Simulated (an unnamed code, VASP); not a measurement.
# ZnS (Sphalerite): VASP beside the unnamed code

Wanted: the spread between two codes on one cell, functional and k mesh. The cell comes out of the VASP series on this material, whose earlier steps may have relaxed, scaled or displaced it; both programs get it as it stands.

Main program and level: unnamed code; plane waves, with VASP 6.6.1 beside it; relaxation of cell and atoms at r2SCAN with rVV10 and relaxation of cell and atoms at BLYP.

## (1) The starting structure

The structure is cubic, space group F-43m (No. 216). The conventional cell has a = 5.369 Å, b = 5.369 Å, c = 5.369 Å, α = 90.00°, β = 90.00°, γ = 90.00°. Zn has 4 S at 2.32 Å nearest. Nearest to S lie 4 Zn at 2.32 Å. Farther neighbours and most contacts between anions are not listed.

## (2) the unnamed code: relaxation of cell and atoms, r2SCAN with rVV10

The unnamed code runs on its default PAW (the set named soft_2) files.

The relaxed volume is the usual yardstick between codes: its relative difference is about their pressure difference at one cell divided by the bulk modulus.

input.yaml reads:

```yaml
crystal:
  lattice:
    - [0.0, 2.6844311396, 2.6844311396]
    - [2.6844311396, 0.0, 2.6844311396]
    - [2.6844311396, 2.6844311396, 0.0]
  atoms:
    - { symbol: Zn, position: [0.0, 0.0, 0.0] }
    - { symbol: S, position: [0.75, 0.75, 0.75] }
hamiltonian:
  xc: r2scan
  pseudopotentials: { kind: paw }
  dispersion: rvv10
kpoints:
  mp_grid: { grid: [8, 8, 8] }
scf:
  occupations: { method: gaussian, width: 0.03 }
relax:
  f_tol: 0.01
  max_steps: 60
  cell: { stress_tol: 0.05 }
output:
  forces: true
  stress: true
```

Run with:

```
$ dft run input.yaml --threads 4 --pin off --max-ram 9216MiB --backend cpu --events-out ev --progress --plain --runs-dir out
```

Numbers of over 12 decimals in the logs are rounded to 6 here.

What it wrote:

```text
Engine: dft, aarch64-unknown-linux-gnu
Pseudopotentials: kind: paw
Pseudopotential: Zn, paw, valence charge 12, recommended cutoff 500 eV (meta_gga), Zn.paw
Pseudopotential: S, paw, valence charge 6, recommended cutoff 500 eV (meta_gga), S.paw
Functional definition: r2SCAN+rVV10
  parameter k0 = 0.174
  parameter k1 = 0.065
  parameter a1 = 4.9479
  exchange = r2scan_x(k0 = k0, k1 = k1, a1 = a1)
  correlation = r2scan_c + rvv10(11.95, 0.0093)
Crystal: 2 atoms, lattice volume = 38.689 Å³
Basis set: ecut = 500 eV, 941 PW (Γ), exchange–correlation on 128×128×128 points (64 copies of the dense FFT grid, shifted against one another)
Bands: 13, of which v1, the nominal top of the filled ones, is band 9 counted from 1 (8 counted from 0)
Symmetry: 24 space group operations
Space group: F-43m (ITA 216), of the structure as read, at distance tolerance 3.4e-5 Å
k-points: 29 of 512 (time reversal used)
Non-local potential: Zn, projectors of the file, l = 0: 2, l = 1: 2, l = 2: 3, l = 3: 1
Non-local potential: S, projectors of the file, l = 0: 2, l = 1: 2, l = 2: 2
PAW form: soft (Blöchl's): semilocal exchange-correlation on the pseudo side does not see the compensation charge
rVV10 density: all electrons in the spheres
PAW frozen core: Zn, regenerated for the run's functional (the file was generated under x = pbe(κ = 0.804, μ = 0.219515), c = pbe(β = 0.066725))
PAW frozen core: S, regenerated for the run's functional (the file was generated under x = pbe(κ = 0.804, μ = 0.219515), c = pbe(β = 0.066725))
PAW one-centre angular grid: Zn, 590 points (default); XC on 261 of its mesh's 2673 points in the sphere
PAW one-centre angular grid: S, 302 points (default); XC on 160 Gauss nodes
Initial density: superposition of atomic densities (neutral atoms: chi_scale 0, normalization atom), corrected by the library's trained network
Initial wavefunctions: pseudopotential atomic-orbital guess
Functional: x = r2scan, c = r2scan + rvv10(b = 11.95, C = 0.0093); τ floored in thin density (d = 2e-4 eV/Å³)
SCF iter   1: F=—  HF=-4231.751760 eV  |F-HF|=—  |Δ(HF+E_count)|=         —  Δρ=1.49e-2  dr2=4.42e-2  dr2_τ=6.50e-3  ethr=1.77e-3  ⟨swp⟩=6.0  Hψ=2374  notcnv=0
preconditioner: auto → none  [insulator: Δε(μ)=2.675 eV  Ē_g=13.090 eV  σ=0.030 eV  W_gap=1.00  n_scr=14 (ndim 8)  ℏωp=25.3 eV  f_vac=0.024  D(μ)=0.00/eV (n_scr^D=0)  ε∞_Penn≈4.7]
SCF iter   2: F=—  HF=-4231.755478 eV  |F-HF|=—  |Δ(HF+E_count)|=   3.72e-3  Δρ=4.60e-3  dr2=8.36e-3  dr2_τ=3.81e-4  ethr=2.46e-4  ⟨swp⟩=2.5  Hψ=982  notcnv=0
SCF iter   3: F=—  HF=-4231.750507 eV  |F-HF|=—  |Δ(HF+E_count)|=   4.97e-3  Δρ=2.85e-3  dr2=1.27e-3  dr2_τ=9.61e-6  ethr=4.64e-5  ⟨swp⟩=2.1  Hψ=727  notcnv=0
SCF iter   4: F=—  HF=-4231.750860 eV  |F-HF|=—  |Δ(HF+E_count)|=   3.53e-4  Δρ=4.48e-4  dr2=1.19e-4  dr2_τ=9.12e-6  ethr=7.07e-6  ⟨swp⟩=2.3  Hψ=881  notcnv=0
SCF iter   5: F=—  HF=-4231.750814 eV  |F-HF|=—  |Δ(HF+E_count)|=   4.57e-5  Δρ=1.10e-4  dr2=4.38e-6  dr2_τ=5.69e-8  ethr=6.60e-7  ⟨swp⟩=2.1  Hψ=560  notcnv=0
SCF iter   6: F=—  HF=-4231.750812 eV  |F-HF|=—  |Δ(HF+E_count)|=   1.66e-6  Δρ=1.30e-5  dr2=3.59e-8  dr2_τ=1.46e-9  ethr=5.56e-10  ⟨swp⟩=3.6  Hψ=1722  notcnv=0
SCF iter   7: F=-4231.750812 eV  HF=-4231.750812 eV  |F-HF|=2.17e-10  |Δ(HF+E_count)|=   1.48e-8  Δρ=1.79e-6  dr2=6.74e-10  dr2_τ=1.60e-11  ethr=1.99e-10  ⟨swp⟩=2.5  Hψ=1369  notcnv=0
SCF 1 converged in 7 iterations: F = -4231.750812 eV  dr2 = 6.74e-10
  greatest PAW one-centre occupation: 0.983 electrons in one spin orbital (limit 2), on the Zn atom at site 0 (counted from 0), in its partial waves of l = 2
relax step   1: F+E_penalty+E_count = -4231.75081225 eV  Δ(F+E_penalty+E_count) = +0.000e0 eV  max|allowed force component| = 1.758e-16 eV/Å  Δτ_max = 0.0000 Å  P = -0.021 GPa  Ω = 38.689 Å³  (7 SCF iters, dr2 threshold 1.00e-7 eV, accepted)
rVV10 density: all electrons in the spheres
Initial density: handed on by an earlier stage of this run
Initial wavefunctions: pseudopotential atomic-orbital guess (no wavefunctions were taken with the density)
iter 1 solved again at ethr=2.95e-7 eV; its pass at ethr=3.10e-3 eV (dr2=5.31e-5 eV) is discarded
SCF iter   1: F=—  HF=-4231.750812 eV  |F-HF|=—  |Δ(HF+E_count)|=         —  Δρ=2.41e-6  dr2=1.71e-9  dr2_τ=5.93e-11  ethr=2.95e-7  ⟨swp⟩=3.0  Hψ=3370  notcnv=0
eigensolver tolerance schedule: the retry pair's looser diagonalisation over-reported the residual by 30979.92 of it (diagonalisation noise at an unbounded share of the residual, at the tolerance the schedule requests for it); recorded, not acted on — ethr = c·dr2/N_el stays at c = 1.0e-1
preconditioner: auto → none  [insulator: Δε(μ)=2.703 eV  Ē_g=12.914 eV  σ=0.030 eV  W_gap=1.00  n_scr=14 (ndim 8)  ℏωp=25.3 eV  f_vac=0.020  D(μ)=0.00/eV (n_scr^D=0)  ε∞_Penn≈4.8]
SCF iter   2: F=—  HF=-4231.750812 eV  |F-HF|=—  |Δ(HF+E_count)|=   1.79e-7  Δρ=1.14e-6  dr2=3.92e-10  dr2_τ=6.98e-11  ethr=9.52e-12  ⟨swp⟩=3.1  Hψ=886  notcnv=0
SCF iter   3: F=—  HF=-4231.750812 eV  |F-HF|=—  |Δ(HF+E_count)|=  1.55e-11  Δρ=6.22e-7  dr2=5.80e-11  dr2_τ=4.17e-12  ethr=2.18e-12  ⟨swp⟩=2.1  Hψ=499  notcnv=0
SCF iter   4: F=-4231.750812 eV  HF=-4231.750812 eV  |F-HF|=1.27e-11  |Δ(HF+E_count)|=  8.82e-11  Δρ=2.22e-7  dr2=1.36e-11  dr2_τ=1.09e-12  ethr=1.00e-12  ⟨swp⟩=6.0  Hψ=1738  notcnv=0
SCF 2 converged in 4 iterations: F = -4231.750812 eV  dr2 = 1.36e-11
relax step   2: F+E_penalty+E_count = -4231.75081225 eV  Δ(F+E_penalty+E_count) = -2.165e-10 eV  max|allowed force component| = 1.758e-16 eV/Å  Δτ_max = 0.0000 Å  P = -0.021 GPa  Ω = 38.689 Å³  stress off target by 2.10e-2 GPa  SCF on the basis re-selected at this cell (its energy is not comparable with the rows above)  (4 SCF iters)
basis re-selected at this cell: Δ(F+E_penalty+E_count) = -2.165e-10 eV, ΔP = +0.000 GPa vs the last step (what re-selecting the basis moved, of the pressure what is left beyond the Pulay correction that the steps carried, after the strain that the cell walked since its last selection, with what the two solves' SCF thresholds leave and, on support functions, any second-order correction that the steps lacked; it is no  [...]
SCF converged after 4 iterations
Free energy (F): -4231.750812 eV
Harris-Foulkes:  -4231.750812 eV  (|F-HF|=1.27e-11)
Internal energy: -4231.750812 eV  (E = F + TS)
E sigma→0 (E₀):  -4231.750812 eV
Fermi energy:    7.110399 eV
--- Per-component energies (eV) ---
  E_band       = 0.717642
  E_kinetic    = 237.669751
  E_local      = -2032.931552  (includes V_loc(G=0)·N_el)
  E_nonlocal   = 646.248258
  E_hartree    = 852.952692
  E_xc         = -214.226055
  E_vxc        = -148.052089  (∫ρ·V_xc dr)
  E_paw        = -2459.589217  (= ΣΔE_a)
  E_vpaw       = -415.463260  (= ΣTr[D̂ρ^β])
  E_aug_tail   = 0.000011  (compensation charges beyond the density's cutoff)
  E_vtau       = 7.341232  (kinetic-family band-sum trace: ∫τ·v_τ [+ j·A + Jᵃ·Aᵃ] dr)
  E_ewald      = -1261.582315
  E_core_change = -0.292385  (= ΣΔE_core)
  E_smearing   = -0.000000  (= −TS)
  E_closure    = 0.000000  (closes the sum)
  Σ components = -4231.750812   (vs F -4231.750812, Δ=0.00e0)
--- Forces (eV/Å), atoms counted from 1 ---
  atom   1  Zn    -0.00000000     0.00000000     0.00000000
  atom   2  S      0.00000000    -0.00000000     0.00000000
  max |Σ_I F_I| component: 1.85e-17 eV/Å
--- Stress (GPa, compression-positive) ---
       -0.020979      -0.000000      -0.000000
        0.000000      -0.020979       0.000000
       -0.000000       0.000000      -0.020979
  P = ⅓ Tr σ = -0.0210 GPa (-0.210 kbar)
--- Relaxed structure (1 steps of the walk, 1 accepted, 1 SCFs on fresh bases) ---
  F+E_penalty+E_count = -4231.75081225 eV   max|allowed force component| = 1.758e-16 eV/Å   (the final SCF, on the basis selected at the relaxed cell)
  cell:  # Å, volume = 38.6889 Å³
    - [0.0, 2.6844311396, 2.6844311396]
    - [2.6844311396, 0.0, 2.6844311396]
    - [2.6844311396, 2.6844311396, 0.0]
  atoms:
    - { symbol: Zn, position: [0.0, 0.0, 0.0] }
    - { symbol: S, position: [0.750000, 0.750000, 0.750000] }
```

The job ended after 3.2 s (4 threads of Arm Neoverse V1, shared host; peak memory 0.43 GiB; 12 s of CPU time).

(Part 1 of 3 ends here.)

[Lines on the potential files, build, host, timing and source positions are cut from VASP's logs without a mark.]

[Logs are printed without paths, hosts, clocks, repeated set-up lines and the standing remarks that a program may print on its own settings, such as how far it seeks lower states.]

[Hosts, paths, dates, database ids (printed as entryN), source tags and the programs' standing remarks are cut or masked in the printed files.]
